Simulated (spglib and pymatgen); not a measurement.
Simulated powder pattern, Fe Kα, λ = 1.93735 Å (kinematic, ideal powder, no thermal factors, no anomalous dispersion; the 14 strongest lines at most, above 1 %, up to 2θ = 90°):

```
2θ (°)  I/Imax (%)
------  ----------
27.14          8.8
33.54           18
38.93           12
43.67          100
48.10           70
52.31           35
55.97           26
59.91           10
59.97           16
66.85          5.9
73.84           14
80.15           22
80.31           26
86.56           12
```

### Question
To which candidate does the pattern belong?
(A) Lu3Ga5Ni, P-62m (No. 189), a = b = 6.7139 Å, c = 4.1286 Å, α = β = 90.00°, γ = 120.00°
(B) Lu(NiGe)2, I4/mmm (No. 139), a = b = 3.9859 Å, c = 9.6710 Å, α = β = γ = 90.00°
(C) LuNi4Au, F-43m (No. 216), a = b = c = 6.9176 Å, α = β = γ = 90.00°
(D) Lu2AlNi2, Immm (No. 71), a = 4.1034 Å, b = 5.2730 Å, c = 8.0399 Å, α = β = γ = 90.00°

### Answer
A, Lu3Ga5Ni, P-62m (No. 189), a = b = 6.7139 Å, c = 4.1286 Å, α = β = 90.00°, γ = 120.00°

Other candidates: LuNi4Au, DFT-relaxed, Materials Project mp-1072381; Lu(NiGe)2, DFT-relaxed, Materials Project mp-13399; Lu2AlNi2, DFT-relaxed, Materials Project mp-1070507.

Structure: Materials Project mp-973878, relaxed with DFT. Analysis: spglib and pymatgen, 0.01 Å.
